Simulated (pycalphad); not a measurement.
## Effect of Mg content in Cu-Mg

All values are pycalphad results on the COST 507 light-alloy database (1999) (1 atm), not direct measurements. The database dates from 1999; later assessments differ in places, in temperatures and in the compounds included. Phase fractions are per mole of atoms. Diffusion is slow at the low end, where real alloys seldom reach equilibrium.

| alloy | liquidus (°C) | first solid | solidus (°C) | phases at 227 °C |
|---|---|---|---|---|
| Cu-2.026Mg (wt.%) | 1018 | fcc | 778 | fcc 0.88, LAVES_C15 0.12 |
| Cu-4.194Mg (wt.%) | 933 | fcc | 725 | fcc 0.72, LAVES_C15 0.28 |
| Cu-8.997Mg (wt.%) | 733 | fcc | 725 | LAVES_C15 0.60, fcc 0.40 |
| Cu-21.05Mg (wt.%) | 773 | LAVES_C15 | 552 | LAVES_C15 0.77, CUMG2 0.23 |

Database names, with the compositions (at.%) that they take in these runs: LAVES_C15: Cu 65-69 Mg 31-35; CUMG2: Mg 67 Cu 33.
